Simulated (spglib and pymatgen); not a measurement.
```cif
data_Dy4Sb4
_chemical_formula_sum 'Dy4 Sb4'
_space_group_name_H-M_alt 'Fm-3m'
_space_group_IT_number 225
_space_group_name_Hall '-F 4 2 3'
_cell_length_a 6.19047
_cell_length_b 6.19047
_cell_length_c 6.19047
_cell_angle_alpha 90.000
_cell_angle_beta 90.000
_cell_angle_gamma 90.000
loop_
_atom_site_label
_atom_site_type_symbol
_atom_site_symmetry_multiplicity
_atom_site_Wyckoff_symbol
_atom_site_fract_x
_atom_site_fract_y
_atom_site_fract_z
_atom_site_occupancy
Dy1 Dy 4 a 0.00000 0.00000 0.00000 1
Sb1 Sb 4 b 0.50000 0.50000 0.50000 1
```

Decompose the zone-centre vibrations into irreducible representations and say which are IR or Raman active.

Point group m-3m, 2 atoms in the primitive cell, 6 modes. Γ = 2T1u. Acoustic: T1u. IR active: T1u. Raman active: none. Silent: none. (Labels as in phonopy's character tables, standard setting.)

The structure is the DFT-relaxed one (GGA, GGA+U or r2SCAN) of Materials Project entry mp-1007. Worked out with spglib and pymatgen to 0.01 Å.
